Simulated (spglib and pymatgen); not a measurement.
# TaCo2 structure problem

A powder of TaCo$_{2}$ is hexagonal.

Simulated powder pattern, Cu Kα, λ = 1.54184 Å (kinematic, ideal powder, no thermal factors, no anomalous dispersion; the 18 strongest lines at most, above 1 %, up to 2θ = 90°):

| 2θ (°) | I/Imax (%) |
|---|---|
| 21.44 | 17 |
| 22.92 | 12 |
| 24.34 | 8.9 |
| 31.59 | 16 |
| 37.58 | 68 |
| 41.14 | 91 |
| 43.67 | 15 |
| 44.48 | 100 |
| 45.29 | 45 |
| 46.83 | 7.4 |
| 64.07 | 14 |
| 64.10 | 6.0 |
| 67.83 | 13 |
| 70.24 | 36 |
| 72.64 | 23 |
| 76.72 | 27 |
| 80.22 | 20 |
| 88.73 | 14 |

Problem. Index the lines and give the lattice centring and cell parameters.

Solution. Centring P, a = b = 4.7864 Å, c = 7.7597 Å, α = β = 90.00°, γ = 120.00°. Lines: 21.44° (1 0 -1 0), 22.92° (0002), 24.34° (1 0 -1 1), 31.59° (1 0 -1 2), 37.58° (1 1 -2 0), 41.14° (1 0 -1 3), 43.67° (2 0 -2 0), 44.48° (1 1 -2 2), 45.29° (2 0 -2 1), 46.83° (0004), 64.07° (1 0 -1 5), 64.10° (2 1 -3 2), 67.83° (3 0 -3 0), 70.24° (2 1 -3 3), 72.64° (3 0 -3 2), 76.72° (2 0 -2 5), 80.22° (2 2 -4 0), 88.73° (2 1 -3 5). The structure behind the pattern has space group P6₃/mmc (No. 194); the lines alone need not fix it.

Structure: Materials Project mp-570430, relaxed with DFT. Worked out with spglib and pymatgen to 0.01 Å.
